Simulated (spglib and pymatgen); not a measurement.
Space group P-62m (No. 189); a = b = 6.778 Å, c = 3.304 Å, α = β = 90.00°, γ = 120.00°

| atom | site | symmetry | x | y | z |
|---|---|---|---|---|---|
| Ti | 3g | m2m | 0.7614 | 0.7614 | 0.5000 |
| Ti | 3f | m2m | 0.0000 | 0.5998 | 0.0000 |
| Si | 2d | -6.. | 0.3333 | 0.6667 | 0.5000 |
| B | 1a | -62m | 0.0000 | 0.0000 | 0.0000 |

Problem. Which lines does a powder of this crystal give with Mo Kα radiation (λ = 0.71073 Å)?

Solution. Simulated powder pattern, Mo Kα, λ = 0.71073 Å (kinematic, ideal powder, no thermal factors, no anomalous dispersion; the 30 strongest lines at most, above 1 %, up to 2θ = 45°):

| 2θ (°) | d (Å) | I/Imax (%) | hkl |
|---|---|---|---|
| 12.04 | 3.389 | 4.6 | (1 1 -2 0) |
| 12.35 | 3.304 | 2.5 | (0001) |
| 14.18 | 2.879 | 9.2 | (1 0 -1 1) |
| 17.28 | 2.366 | 100 | (1 1 -2 1) |
| 18.44 | 2.218 | 68 | (2 1 -3 0) |
| 18.64 | 2.194 | 50 | (2 0 -2 1) |
| 20.93 | 1.957 | 20 | (3 0 -3 0) |
| 22.25 | 1.842 | 18 | (2 1 -3 1) |
| 24.21 | 1.694 | 3.5 | (2 2 -4 0) |
| 24.84 | 1.652 | 17 | (0002) |
| 25.22 | 1.628 | 7.4 | (3 1 -4 0) |
| 28.17 | 1.460 | 18 | (3 1 -4 1) |
| 30.60 | 1.347 | 2.8 | (3 2 -5 0) |
| 30.73 | 1.341 | 6.5 | (4 0 -4 1) |
| 31.11 | 1.325 | 25 | (2 1 -3 2) |
| 32.22 | 1.281 | 3.8 | (4 1 -5 0) |
| 32.70 | 1.262 | 9.4 | (3 0 -3 2) |
| 33.11 | 1.247 | 19 | (3 2 -5 1) |
| 34.62 | 1.194 | 12 | (4 1 -5 1) |
| 35.24 | 1.174 | 4.7 | (5 0 -5 0) |
| 35.69 | 1.160 | 4.5 | (3 1 -4 2) |
| 36.67 | 1.130 | 3.2 | (3 3 -6 0) |
| 37.37 | 1.109 | 4.4 | (4 2 -6 0) |
| 39.50 | 1.052 | 5.2 | (4 2 -6 1) |
| 39.66 | 1.048 | 6.4 | (1 1 -2 3) |
| 39.81 | 1.044 | 2.2 | (3 2 -5 2) |
| 40.31 | 1.031 | 3.9 | (2 0 -2 3) |
| 41.10 | 1.012 | 3.2 | (4 1 -5 2) |
| 43.60 | 0.957 | 4.3 | (5 0 -5 2) |
| 44.80 | 0.932 | 3.0 | (3 3 -6 2) |

The structure is the DFT-relaxed one (GGA, GGA+U or r2SCAN) of Materials Project entry mp-11750. Analysis: spglib and pymatgen, 0.01 Å.
